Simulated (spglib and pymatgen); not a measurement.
An unreduced description of a crystal follows.

```cif
data_La2O4Pd
_chemical_formula_sum 'La2 O4 Pd1'
_space_group_name_H-M_alt 'P 1'
_space_group_IT_number 1
_cell_length_a 9.04754
_cell_length_b 13.28041
_cell_length_c 6.94899
_cell_angle_alpha 17.145
_cell_angle_beta 68.432
_cell_angle_gamma 53.542
loop_
_space_group_symop_operation_xyz
  'x, y, z'
loop_
_atom_site_label
_atom_site_type_symbol
_atom_site_fract_x
_atom_site_fract_y
_atom_site_fract_z
_atom_site_occupancy
La1 La 0.37161 0.30583 0.92179 1
La2 La 0.67467 0.00277 0.83097 1
O1 O 0.77314 0.40430 0.12638 1
O2 O 0.27314 0.90430 0.62638 1
O3 O 0.02314 0.15430 0.87638 1
O4 O 0.52314 0.65430 0.37638 1
Pd1 Pd 0.02314 0.65430 0.87638 1
```

Find the space group, the conventional cell and the occupied Wyckoff positions.

Tetragonal, point group 4/mmm, Pearson symbol tI14; the primitive cell holds 7 atoms. Sites, in one of the equivalent choices of origin:

Space group I4/mmm (No. 139); a = b = 4.0969 Å, c = 12.6327 Å, α = β = γ = 90.00°

```json
[
 {"atom": "La", "site": "4e", "symmetry": "4mm", "x": "0.0000", "y": "0.0000", "z": "0.3485"},
 {"atom": "Pd", "site": "2a", "symmetry": "4/mmm", "x": "0.0000", "y": "0.0000", "z": "0.0000"},
 {"atom": "O", "site": "4d", "symmetry": "-4m2", "x": "0.0000", "y": "0.5000", "z": "0.2500"},
 {"atom": "O", "site": "4c", "symmetry": "mmm.", "x": "0.0000", "y": "0.5000", "z": "0.0000"}
]
```

The structure is the DFT-relaxed one (GGA, GGA+U or r2SCAN) of Materials Project entry mp-8672. By spglib and pymatgen, symprec 0.01 Å.
